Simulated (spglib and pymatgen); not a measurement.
```cif
data_Br6Tb2
_chemical_formula_sum 'Tb2 Br6'
_space_group_name_H-M_alt 'P63/mmc'
_space_group_IT_number 194
_space_group_name_Hall '-P 6c 2c'
_cell_length_a 9.98232
_cell_length_b 9.98232
_cell_length_c 3.75947
_cell_angle_alpha 90.000
_cell_angle_beta 90.000
_cell_angle_gamma 120.000
loop_
_atom_site_label
_atom_site_type_symbol
_atom_site_symmetry_multiplicity
_atom_site_Wyckoff_symbol
_atom_site_fract_x
_atom_site_fract_y
_atom_site_fract_z
_atom_site_occupancy
Tb1 Tb 2 d 0.66667 0.33333 0.25000 1
Br1 Br 6 h 0.21123 0.42246 0.25000 1
```

**Question.** Describe the stacking of atomic layers parallel to (101) and the surface mesh of an ideal cut.

**Answer.** Surface mesh 9.982 Å × 10.667 Å, angle 117.9°, area 94.10 Å². The stacking repeats (up to a lateral shift) every 3.448 Å. Layers (atoms within 0.1 Å grouped), per mesh:

| layer | height (Å) | atoms | formal charge | gap to next (Å) |
|---|---|---|---|---|
| 1 | 0.00 | Br | -1 | 0.31 |
| 2 | 0.31 | Tb | +3 | 0.57 |
| 3 | 0.88 | Tb | +3 | 0.31 |
| 4 | 1.19 | Br | -1 | 1.00 |
| 5 | 2.18 | Br2 | -2 | 0.27 |
| 6 | 2.45 | Br2 | -2 | 1.00 |

With formal charges Tb +3, Br -1: the layers are charged, but a repeat unit that starts at layer 3 has no dipole, Tasker type II (non-polar for that cut).

Structure: Materials Project mp-863746, relaxed with DFT. By spglib and pymatgen, symprec 0.01 Å.
